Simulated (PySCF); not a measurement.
C3H7FOSi, SMILES C[SiH2][C@@H](F)C=O.

Geometry: PBE-D3(BJ)/def2-SVP. The structure was generated by enumeration; whether it is a known compound was not checked. Other conformers were not sampled.

Two levels are set side by side: PBE/def2-TZVP (PySCF) and ωB97X/def2-TZVP (PySCF). Same geometry, gas phase. Differences are taken from unrounded values.

```tsv
quantity	PBE
orbital gap (eV)	3.79
highest occupied level (eV)	-6.10
lowest empty level (eV)	-2.30
dipole moment (D)	2.40
mean polarisability (bohr³)	69.9
```

**Question.** These are the PBE values. What does ωB97X give? (The exact figures need the calculation; the answer reports its results.)

**Answer.** 
```json
[
 {"quantity": "orbital gap (eV)", "ωB97X": "11.27", "PBE minus ωB97X": "-7.48"},
 {"quantity": "highest occupied level (eV)", "ωB97X": "-10.16", "PBE minus ωB97X": "4.06"},
 {"quantity": "lowest empty level (eV)", "ωB97X": "1.12", "PBE minus ωB97X": "-3.42"},
 {"quantity": "dipole moment (D)", "ωB97X": "2.33", "PBE minus ωB97X": "0.06"},
 {"quantity": "mean polarisability (bohr³)", "ωB97X": "65.7", "PBE minus ωB97X": "4.2"}
]
```

Without exact exchange PBE keeps part of each electron's self-repulsion, which lifts occupied levels and narrows the gap. PBE's more diffuse valence density responds more strongly to a field. Differences between two approximate levels are no errors against the true value.

Rough cost on one machine, each run with all the roots and properties that it gave: ωB97X against PBE within a factor of 2.
